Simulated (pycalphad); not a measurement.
# Freezing of Sn-Zn alloys with rising Zn

All values are pycalphad results on the COST 507 light-alloy database (1999) (1 atm), not direct measurements. The database dates from 1999; later assessments differ in places, in temperatures and in the compounds included. Amounts are mole fractions of atoms.

Scheil-Gulliver runs (no diffusion in the solid, steps of 2 K) beside full equilibrium.

```csv
alloy,liquidus (K),"Scheil, half solid (K)","Scheil, 80 % solid (K)","Scheil, invariant end (K)",liquid left at that end,equilibrium solidus (K)
Sn-12.57Zn (wt.%),510,at the invariant end,at the invariant end,472,0.92,472
Sn-19.87Zn (wt.%),553,at the invariant end,at the invariant end,472,0.80,472
Sn-28.01Zn (wt.%),?,at the invariant end,at the invariant end,472,?,472
```

Task: Complete the blanks.

Result: 
- Sn-28.01Zn (wt.%), liquidus (K): 586
- Sn-28.01Zn (wt.%), liquid left at that end: 0.68
